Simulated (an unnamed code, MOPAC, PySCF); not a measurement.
System: Si2H5 (charge -1, singlet). SMILES: [SiH2-][SiH3]
Coordinates optimised at B3LYP-D3(BJ)/def2-TZVP (unnamed code):
```xyz
7

Si    -0.0025     0.2060     1.2648
Si     0.0003    -0.0717    -1.0945
H     -1.1137    -0.8368     1.4581
H      1.1454    -0.7965     1.4561
H      0.0239    -1.4314    -1.7538
H     -1.1840     0.5713    -1.7716
H      1.1597     0.6131    -1.7737
```
Charge -1, spin multiplicity 1.

Unscaled harmonic wavenumbers (cm⁻¹) in rising order, each level at the stationary point that it reaches from this structure (no distance between atoms moves by over 0.3 Å); the order of modes can differ between levels, and a negative number is imaginary. B3LYP-D3(BJ)/def2-TZVP (PySCF, at the structure above): 171, 374, 384, 390, 671, 694, 919, 932, 967, 971, 1920, 1926, 2035, 2063, 2075.

PM3 (MOPAC): 90, 341, 355, 405, 567, 594, 762, 870, 885, 886, 1917, 1925, 1942, 1960, 1962. Zero-point energy 22.1 against 23.6 kcal/mol; where all levels lie over 400 cm⁻¹, the wavenumbers are on average 0.922 times those of B3LYP-D3(BJ)/def2-TZVP.

HF/3-21G (unnamed code): 147, 319, 410, 417, 742, 759, 971, 1035, 1051, 1058, 1944, 1966, 2097, 2113, 2141. Zero-point energy 24.5 against 23.6 kcal/mol; where all levels lie over 400 cm⁻¹, the wavenumbers are on average 1.060 times those of B3LYP-D3(BJ)/def2-TZVP.

B3LYP/6-31G* (unnamed code): 168, 373, 391, 395, 684, 705, 933, 952, 980, 982, 1929, 1931, 2046, 2083, 2091. Zero-point energy 23.8 against 23.6 kcal/mol; where all levels lie over 400 cm⁻¹, the wavenumbers are on average 1.011 times those of B3LYP-D3(BJ)/def2-TZVP.
